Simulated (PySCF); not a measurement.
These are PBE-D3(BJ)/def2-TZVP // PBE-D3(BJ)/def2-SVP (PySCF 2.14.0) values and carry that method's errors. Isolated molecules, 0 K electronic values unless said otherwise. One relaxed conformer stands for a flexible species; it need not be the lowest. 

Reference species (SMILES): `[F][GeH2][GeH2][GeH2][GeH2][GeH2][F]` (neutral, multiplicity 1).

* **HOMO–LUMO gap**: 4.38 eV
* **LUMO**: -2.31 eV
* **HOMO**: -6.69 eV

Changed species: `[F][GeH2][GeH2][GeH2][GeH2][GeH2][GeH2][F]` (n = 6; the reference has n = 5).

**Question.** Predict the effect on the HOMO–LUMO gap, LUMO and HOMO.

**Answer.** the HOMO–LUMO gap decreases by 0.19 eV, to 4.19 eV; the LUMO falls by 0.05 eV, to -2.36 eV; the HOMO rises by 0.14 eV, to -6.55 eV.
